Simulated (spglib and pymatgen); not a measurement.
Space group P2₁/c (No. 14); a = 5.723 Å, b = 12.527 Å, c = 6.193 Å, α = γ = 90.00°, β = 122.15°

```json
[
 {"atom": "Na", "site": "4e", "symmetry": "1", "x": "0.4466", "y": "0.2218", "z": "0.3039"},
 {"atom": "Na", "site": "4e", "symmetry": "1", "x": "0.4611", "y": "0.4848", "z": "0.2190"},
 {"atom": "Na", "site": "4e", "symmetry": "1", "x": "0.0684", "y": "0.4032", "z": "0.3593"},
 {"atom": "Fe", "site": "4e", "symmetry": "1", "x": "0.0820", "y": "0.6635", "z": "0.2579"},
 {"atom": "O", "site": "4e", "symmetry": "1", "x": "0.0282", "y": "0.7718", "z": "0.4525"},
 {"atom": "O", "site": "4e", "symmetry": "1", "x": "0.5493", "y": "0.1268", "z": "0.0461"},
 {"atom": "O", "site": "4e", "symmetry": "1", "x": "0.1807", "y": "0.0617", "z": "0.3005"}
]
```

List the spots of the zero-order Laue zone for the beam along [211].

one of each Friedel pair, out to 0.67 1/Å (kinematic intensities, thin crystal, no double diffraction; above 0.5 % of the strongest):

```csv
hkl,g (1/Å),d (Å),I (%)
0 1 -1,0.207,4.837,12
1 -1 -1,0.208,4.797,3.6
1 -2 0,0.261,3.832,38
1 0 -2,0.323,3.096,93
0 2 -2,0.413,2.418,3.2
2 -2 -2,0.417,2.399,13
1 -3 1,0.422,2.369,3.3
2 -3 -1,0.425,2.355,99
1 1 -3,0.501,1.997,30
2 -4 0,0.522,1.916,0.5
1 -4 2,0.611,1.636,100
3 -4 -2,0.616,1.623,64
0 3 -3,0.620,1.612,4.1
3 -3 -3,0.625,1.599,6.1
2 0 -4,0.646,1.548,62
2 -5 1,0.671,1.491,10
```

Coordinates from mp-30947 of the Materials Project (computed, not measured). (spglib and pymatgen; tolerance 0.01 Å.)
